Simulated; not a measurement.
# Stack of Ti2NOS MXene under W2NO2 MXene, shifted by a third of the diagonal in a perpendicular field, part 2 of 2

Wanted: the out-of-plane response of the stack of Ti2NOS MXene under W2NO2 MXene, shifted by a third of the diagonal. A positive field points along +c.

Plane-wave DFT, PBE-D3(BJ), built-in PAW.

So far. Step 7 (Single point, field -0.3 V/Å): The dipole is -0.177 e·Å, -0.188 e·Å from its value without field.

## (8) Response, atoms held (continued)

The induced electron density oscillates, so the rows of the table below give means over windows of 1 Å about each position, cut where the curve ends. Its maxima inside the range that stand out by 2 % of the span (Å: e/Å³ per V/Å): 8.1: 0.00384, 9.3: 0.00102, 10.6: 2.6e-4, 11.8: 3.3e-4, 12.9: 1.6e-4, 17.4: 1.2e-4, 18.3: 3.4e-4, 19.4: -1.2e-4, 20.3: 1.2e-4, 21.1: -0.00172. Its minima: 8.9: 7.7e-4, 10.1: -8.7e-4, 10.8: -5.5e-5, 12.4: -1.4e-4, 13.5: -5.5e-5, 17.8: -2.5e-4, 19.0: -4.4e-4, 19.9: -8.9e-4, 20.8: -0.00233, 21.7: -0.00359.

Electrons, planar mean, per unit field. The induced electron density by z; means over each step:

z (Å), induced electron density (e/Å³ per V/Å) and a bar from the least value:
```
        5    0.00001 #############
        6    0.00013 ##############
        7    0.00107 ###################
        8    0.00324 ##############################
        9    0.00108 ###################
       10   -0.00028 ############
       11    0.00013 ##############
       12    0.00010 ##############
       13    0.00004 #############
       14   -0.00001 #############
       15   -0.00001 #############
       16    0.00002 #############
       17    0.00006 #############
       18    0.00003 #############
       19   -0.00023 ############
       20   -0.00040 ###########
       21   -0.00203 ##
       22   -0.00251 
       23   -0.00041 ###########
       24   -0.00004 #############
       25    0.00000 #############
```

By hand: between -0.1 and 0.1 V/Å the dipole changes by 0.1255 e·Å, a slope of 0.6276 e·Å²/V. A perfect conductor of thickness t has p = ε₀AEt, so t = 180.95 × 0.6276 / 8.437 = 13.46 Å (e/ε₀ = 180.95 V·Å, A in Å²).

The induced dipole is that of a conductor 13.46 Å thick.

## (9) A changed input

This step: plane-wave DFT, PBE-D3(BJ), built-in PAW.

A run with a changed input: it repeats the earlier run at 0.1 V/Å with scf.occupations.width from 0.05 removed, scf.occupations.method from fermi_dirac to tetrahedron, accuracy to medium and basis.ecutwfc to 300 eV.

input.yaml

```yaml
crystal:
  lattice:
    - [3.1212794959, 0.0, 0.0]
    - [-1.560639748, 2.7031073358, 0.0]
    - [0.0, 0.0, 30.0047300556]
  atoms:
    - { symbol: S, position: [0.3333333333, 0.6666666667, 0.2999527069] }
    - { symbol: Ti, position: [0.6666666667, 0.3333333333, 0.3515526811] }
    - { symbol: "N", position: [0.0, 0.0, 0.3911256335] }
    - { symbol: Ti, position: [0.3333333333, 0.6666666667, 0.4321941679] }
    - { symbol: O, position: [0.6666666667, 0.3333333333, 0.4614071664] }
    - { symbol: O, position: [0.6666666667, 0.3333333333, 0.5590092761] }
    - { symbol: W, position: [0.0, 0.0, 0.5944857235] }
    - { symbol: "N", position: [0.3333333333, 0.6666666667, 0.629463907] }
    - { symbol: W, position: [0.6666666667, 0.3333333333, 0.6643489448] }
    - { symbol: O, position: [0.0, 0.0, 0.7000472931] }
kpoints:
  mp_grid: { grid: [18, 18, 1] }
  band_path:
    path: [[0, 0, 0], [0.5, 0, 0], [0.33333333, 0.33333333, 0], [0, 0, 0]]
    npoints: 16
hamiltonian:
  xc: pbe
  dispersion: d3bj
scf:
  occupations: { method: tetrahedron }
  convergence: { dr2_threshold: 1.0e-10 }
efield:
  axis: 3
  dipole_correction: true
  ramp_position: 0.97
  ramp_width: 0.06
  amplitude: 0.1
output:
  write_potential: true
  write_density: true
  volumetric_format: npy
accuracy: medium
basis:
  ecutwfc: "300 eV"
```

Started as:

```
dft run input.yaml --threads 4 --pin off --max-ram 6144MiB --backend cpu --events-out ev --progress --plain --runs-dir out
```

It took 41 s on 4 threads of Arm Neoverse V2, shared host; peak memory 0.66 GiB; 2.7 min of CPU time.

```
                     quantity  this run  earlier run  difference
dipole along the normal (e·Å)   0.07393      0.07413     -2.0e-4
```

The dipole moves by under 0.5 % or 5e-5 e·Å. The run took 31 SCF cycles against 15.

The change did no harm here.

## (10) Varying the input: efield.ramp_width = 0.15

Another changed input: it repeats the earlier run at 0.1 V/Å with efield.ramp_width from 0.06 to 0.15.

Edit input.yaml of step 9 so:

```diff
@@ -25,3 +25,3 @@
 scf:
-  occupations: { method: tetrahedron }
+  occupations: { method: fermi_dirac, width: 0.05 }
   convergence: { dr2_threshold: 1.0e-10 }
@@ -31,3 +31,3 @@
   ramp_position: 0.97
-  ramp_width: 0.06
+  ramp_width: 0.15
   amplitude: 0.1
@@ -37,4 +37 @@
   volumetric_format: npy
-accuracy: medium
-basis:
-  ecutwfc: "300 eV"
```

Elapsed: 31 s, on 4 threads; peak memory 0.93 GiB.

This step gave:

* energy at zero smearing: -29150.5281 eV
* dipole along the normal: 0.07412 e·Å

The electronic bands at the labelled points (eV, zero at the Fermi level):

```
  point  band 40  band 41  band 42  band 43  band 44  band 45  band 46  band 47
      Γ    -2.13    -0.95    -0.24    -0.24     0.02     0.02     0.58     0.88
halfway    -1.98    -1.19    -1.19    -0.35    -0.29     0.88     1.22     1.23
      M    -2.39    -1.42    -0.60    -0.01     0.14     1.08     1.34     1.36
halfway    -2.34    -2.10    -0.42    -0.33     0.15     1.05     1.24     1.57
      K    -2.69    -1.17    -1.16    -0.93     0.66     0.74     1.45     1.79
halfway    -2.26    -1.71    -1.49     0.12     0.18     0.60     1.46     1.50
      Γ    -2.13    -0.95    -0.24    -0.24     0.02     0.02     0.58     0.88
```

```
                     quantity  this run  earlier run  difference
dipole along the normal (e·Å)   0.07412      0.07413     -5.5e-6
```

The dipole moves by under 0.5 % or 5e-5 e·Å.

Of the bands kept, 2 cross the Fermi level on this path.

## (11) Results

- gap without field: none
- work function, upper face: 5.45 eV
- step between the vacuum levels: -0.244 eV
- equivalent conductor thickness, atoms held: 13.5 Å

**Reading.** The induced dipole equals that of a perfect conductor 13.46 Å thick, while the outer atoms lie 12.00 Å apart. The two faces differ: the vacuum level above lies 0.24 eV lower than the one below. There is no gap over 0.03 eV, with or without the field. The main runs have no spin polarisation; a magnetic state could lie lower and would change these results. Spin-orbit coupling is left out, which matters for the bands of elements this heavy. The MXene's terminations sit over the metal atoms of its far layer; the site over carbon or nitrogen, which some compounds prefer, was not run.

[Logs are printed without paths, hosts, clocks, repeated set-up lines and the standing remarks that a program may print on its own settings, such as how far it seeks lower states.]

[Hosts, paths, dates, database ids (printed as entryN), source tags and the programs' standing remarks are cut or masked in the printed files.]

[Maps of the electrostatic potential energy from the program leave out the sawtooth potential of an applied field or a dipole correction, so their vacuum need not be flat; planar profiles and work functions include it.]
